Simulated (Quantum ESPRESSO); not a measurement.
Field gradients of BaSrH₃I from PBE PAW (JTH datasets; density from pw.x of a modified build of Quantum ESPRESSO, gradients reconstructed from it by a script), 30 Ha, k-mesh 6×6×3 through Γ:

```
CELL_PARAMETERS angstrom
      4.38609     0.00000     0.00000
     -2.19304     3.79846     0.00000
      0.00000     0.00000     7.97302
ATOMIC_POSITIONS crystal
  Ba 0.66667 0.33333 0.68472
  Sr 0.33333 0.66667 0.32224
  H  0.00000 0.00000 0.49860
  H  0.66667 0.33333 0.35116
  H  0.33333 0.66667 0.62827
  I  0.00000 0.00000 0.01501
```
The cell was made here from a computed Materials Project entry: one of 2 Sr replaced by Ba, cell and atoms relaxed (PBE without dispersion, pw.x of Quantum ESPRESSO, symmetry kept). The parent is Sr2H3I in P-3m1; whether this form has been observed was not checked. The swapped cell is a model, not a known phase. Stability against distortions was not tested.

Vzz is the sum of three terms, each taken along its main axis: the smooth valence density, the ions (nucleus and frozen core) with the augmentation charges of all other spheres, and the all-electron minus smooth density in the atom's own sphere. The split hangs on the datasets.  Cores are frozen. Ba, Sr, I had no test against all-electron runs. Spin–orbit coupling is left out, a limit on Ba, I.

| site | smooth valence density | ions and other spheres | own sphere | Vzz (a.u.) |
|---|---|---|---|---|
| Ba (atom 1) | 0.026 | -0.020 | (withheld) | (withheld) |
| Sr (atom 2) | -0.002 | 0.007 | (withheld) | (withheld) |
| I (atom 6) | -0.071 | 0.080 | (withheld) | (withheld) |

Q: Complete the blanks.

A: 
- Ba (atom 1), own sphere: 0.565
- Ba (atom 1), Vzz (a.u.): 0.571
- Sr (atom 2), own sphere: 0.209
- Sr (atom 2), Vzz (a.u.): 0.214
- I (atom 6), own sphere: 0.944
- I (atom 6), Vzz (a.u.): 0.954
